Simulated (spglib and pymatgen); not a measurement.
Space group Pnma (No. 62); a = 6.9933 Å, b = 4.2389 Å, c = 7.2187 Å, α = β = γ = 90.00°

```json
[
 {"atom": "Y", "site": "4c", "symmetry": ".m.", "x": "0.0131", "y": "0.2500", "z": "0.7025"},
 {"atom": "Co", "site": "4c", "symmetry": ".m.", "x": "0.3398", "y": "0.2500", "z": "0.4329"},
 {"atom": "Ge", "site": "4c", "symmetry": ".m.", "x": "0.2021", "y": "0.2500", "z": "0.0988"}
]
```

Problem. Expand the sites to the full conventional cell.

Solution. 12 atoms, in fractional coordinates:

```json
[
 {"atom": "Y", "x": "0.0131", "y": "0.2500", "z": "0.7025"},
 {"atom": "Y", "x": "0.4869", "y": "0.7500", "z": "0.2025"},
 {"atom": "Y", "x": "0.5131", "y": "0.2500", "z": "0.7975"},
 {"atom": "Y", "x": "0.9869", "y": "0.7500", "z": "0.2975"},
 {"atom": "Co", "x": "0.1602", "y": "0.7500", "z": "0.9329"},
 {"atom": "Co", "x": "0.3398", "y": "0.2500", "z": "0.4329"},
 {"atom": "Co", "x": "0.6602", "y": "0.7500", "z": "0.5671"},
 {"atom": "Co", "x": "0.8398", "y": "0.2500", "z": "0.0671"},
 {"atom": "Ge", "x": "0.2021", "y": "0.2500", "z": "0.0988"},
 {"atom": "Ge", "x": "0.2979", "y": "0.7500", "z": "0.5988"},
 {"atom": "Ge", "x": "0.7021", "y": "0.2500", "z": "0.4012"},
 {"atom": "Ge", "x": "0.7979", "y": "0.7500", "z": "0.9012"}
]
```

Structure: Materials Project mp-1101785, relaxed with DFT. Analysis: spglib and pymatgen, 0.01 Å.
